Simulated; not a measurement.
A run for the program: R-B3LYP/def2-TZVPPD on CH4S (SMILES CS). Files ending in .json are basis or fitting sets from the Basis Set Exchange.

Input for the program:
```yaml
crystal:
  periodic: [false, false, false]
  atoms:
    - {symbol: C, position_ang: [-1.05476741, -0.56224440, 3.59050750]}
    - {symbol: S, position_ang: [0.42567403, 0.48360116, 3.40625083]}
    - {symbol: H, position_ang: [-0.97176933, -1.21283414, 4.45832893]}
    - {symbol: H, position_ang: [-1.89067606, 0.11919120, 3.73932182]}
    - {symbol: H, position_ang: [-1.23165221, -1.14773712, 2.69048261]}
    - {symbol: H, position_ang: [1.30628529, -0.51048415, 3.20842889]}
basis:
  gaussian:
    orbitals: def2-TZVPPD.json
hamiltonian:
  xc: {name: B3LYP}
scf: {lower_state_search: off}
```

Program output:

```
Functional definition: B3LYP
[...]
these checks for a lower state are left out or cut short: stability, starts, cluster_reference, orbital_swaps, neighbouring_geometries, increment
integrals: 0.05 GiB planned
754 factors; their error is unknown
mean field: 0.53 GiB planned
mean field evaluation 1: about -11934.5088 eV, gradient 4.5e1 eV
mean field evaluation 2: about -11931.1333 eV, gradient 5.5e1 eV
mean field evaluation 4: about -11939.0835 eV, gradient 1.6e0 eV
mean field evaluation 8: about -11939.0957 eV, gradient 4.9e-2 eV
mean field evaluation 16: about -11939.0957 eV, gradient 3.9e-6 eV
mean field -11939.09571146 eV, -438.7536747864 hartree, gradient 3.9e-6 eV, S^2 0.000000; 0 other end points of the search recorded, 0 dependent functions left out
reference -11939.09595600 eV, -438.7536837732 hartree; 13, 13 occupied and 143, 143 virtual orbitals, 754 factors
Total energy: -11939.09595600 eV, -438.7536837732 hartree
Checks for a lower state left out: stability, starts, cluster_reference, orbital_swaps, neighbouring_geometries, increment
```

Self-consistency was reached.

Cost: roughly 1.1 core-seconds.
